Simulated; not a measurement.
Trial structure: [Al(Me)F2]+ (intended: bonds 1 Al–C, 2 Al–F, 3 C–H), torsions set: F6-Al1-C2-H3 = -60 deg.

```xyz
7

Al     0.8171     0.6360     0.0269
C     -0.7361    -0.5765    -0.0214
H     -1.5681    -0.1767     0.5584
H     -0.4752    -1.5531     0.3844
H     -1.0985    -0.7127    -1.0402
F      0.7679     2.1904    -0.5234
F      2.2929     0.1927     0.6152
```
Charge +1, spin multiplicity 2.

Problem. What does the optimisation end at, by PBE/def2-TZVP, unrestricted as run?

Solution. After 9 energy evaluations the energy has fallen by 0.84 eV and the intended bonds are there. The end point (Cs): very flat minimum (lowest mode 12 cm⁻¹; its symmetry is not resolved). The set torsions now read -60°.

Final geometry:
Distances (Å): Al1–C2 2.219, Al1–F6 1.624, Al1–F7 1.624, C2–H3 1.100, C2–H4 1.097, C2–H5 1.100; angles (°): C2–Al1–F6 106.4, C2–Al1–F7 106.7, F6–Al1–F7 146.9, Al1–C2–H3 95.7, Al1–C2–H4 98.5, Al1–C2–H5 95.8, H3–C2–H4 119.2, H3–C2–H5 117.6, H4–C2–H5 119.2.

At the end point <S²> = 0.75. Bonds are judged by distance (1.2 times the sum of covalent radii, 1.32 for bridging hydrogen, 1.5 where pieces are held stiffly; atoms across a flat four-ring of two O, N, S or halogen bridges, and doubly bridged s-block atoms, are not joined).
